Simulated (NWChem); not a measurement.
Species: CH6BClSi; SMILES [SiH3]B(Cl)C

```xyz
10

B     -0.4044    -0.1493    -0.0057
Cl     0.7232    -1.5180    -0.0002
C     -1.9446    -0.4099    -0.0025
H     -2.4440     0.1943    -0.7915
H     -2.3592    -0.0123     0.9531
H     -2.2414    -1.4720    -0.1018
Si     0.4525     1.6972     0.0002
H     -0.5550     2.8184     0.0633
H      1.2717     1.8817    -1.2539
H      1.3885     1.8410     1.1743
```
Atoms are numbered in this order, from 1.

Results from NWChem. The geometry was optimised at PBE-D3(BJ)/def2-SVP. Ions are spin-unrestricted doublets at the neutral geometry; other ion states weren't tried. Functional: LC-ωPBE (HJS hole) with def2-SVP; rows give the range parameter ω in 1/bohr.

### Question
At which range parameter does −ε(HOMO) equal the ΔSCF ionisation energy (optimal tuning)?

### Answer
about 0.38 per bohr, by linear interpolation in these runs:
| range parameter (1/bohr) | vertical ionisation energy, ΔSCF (eV) | −ε(HOMO) (eV) | ΔSCF minus −ε(HOMO) (eV) |
|---|---|---|---|
| 0.10 | 9.59 | 7.97 | 1.62 |
| 0.15 | 9.68 | 8.59 | 1.09 |
| 0.20 | 9.80 | 9.12 | 0.68 |
| 0.50 | 10.46 | 10.93 | -0.47 |
| 0.60 | 10.58 | 11.21 | -0.63 |
